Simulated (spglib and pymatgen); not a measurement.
Space group C2/c (No. 15); a = 12.491 Å, b = 10.095 Å, c = 8.776 Å, α = γ = 90.00°, β = 103.35°

| atom | site | symmetry | x | y | z |
|---|---|---|---|---|---|
| Sn | 4e | 2 | 0.0000 | 0.2547 | 0.2500 |
| H | 8f | 1 | 0.2815 | 0.1358 | 0.2606 |
| H | 8f | 1 | 0.4033 | 0.1856 | 0.2786 |
| H | 8f | 1 | 0.1149 | 0.4884 | 0.3296 |
| H | 8f | 1 | 0.1123 | 0.5865 | 0.0020 |
| H | 8f | 1 | 0.0247 | 0.1330 | 0.8401 |
| Cl | 8f | 1 | 0.1120 | 0.0992 | 0.4294 |
| Cl | 8f | 1 | 0.1389 | 0.2724 | 0.0981 |
| O | 8f | 1 | 0.3584 | 0.1075 | 0.2966 |
| O | 8f | 1 | 0.0797 | 0.4204 | 0.3864 |
| O | 4e | 2 | 0.0000 | 0.1919 | 0.7500 |

Primitive lattice vectors (Å):
```
 6.2456  -5.0476   0.0000
 6.2456   5.0476   0.0000
-2.0262   0.0000   8.5388
```

Task: Compute the reciprocal basis b1, b2, b3 (a_i·b_j = 2π δ_ij).

Result: rows in 1/Å:
```
 0.5030  -0.6224   0.1194
 0.5030   0.6224   0.1194
 0.0000   0.0000   0.7358
```

Zone volume 0.4607 Å⁻³.

Task: How many irreducible k-points remain of a Γ-centred 6×6×6 mesh, with time reversal?

Result: 68 of 216.

The structure is the DFT-relaxed one (GGA, GGA+U or r2SCAN) of Materials Project entry mp-766259. (spglib and pymatgen; tolerance 0.01 Å.)
